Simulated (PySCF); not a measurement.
Gas-phase reaction: 2 SnI2 + H2 ⇌ SnI4 + SnH2

Computed with PySCF (xtb for GFN2) and rigid-rotor harmonic-oscillator thermochemistry at 1 bar. † marks an energy on the PBE0/def2-TZVP geometry and frequencies; other levels use their own. All species are closed-shell singlets. B3LYP is the form with VWN-RPA correlation. I, Sn: scalar-relativistic def2 core potential, no spin-orbit coupling. SnH2: computed as isolated molecules; such fragments, hydroxides, amides, oligomers or adducts are transient or little studied in the gas.

| level | ΔH°(298 K), kJ |
|---|---|
| B3LYP/def2-TZVP† | 179 |
| GFN2-xTB | 293 |
| HF/def2-TZVP† | [?] |
| M06-2X/def2-TZVP† | 145 |
| PBE/def2-TZVP† | [?] |
| PBE0/def2-QZVP† | [?] |
| PBE0/def2-SVP† | 147 |
| LDA/def2-TZVP† | [?] |

Complete the blanks.


- HF/def2-TZVP†, ΔH°(298 K), kJ: 129
- PBE/def2-TZVP†, ΔH°(298 K), kJ: 173
- PBE0/def2-QZVP†, ΔH°(298 K), kJ: 147
- LDA/def2-TZVP†, ΔH°(298 K), kJ: 138
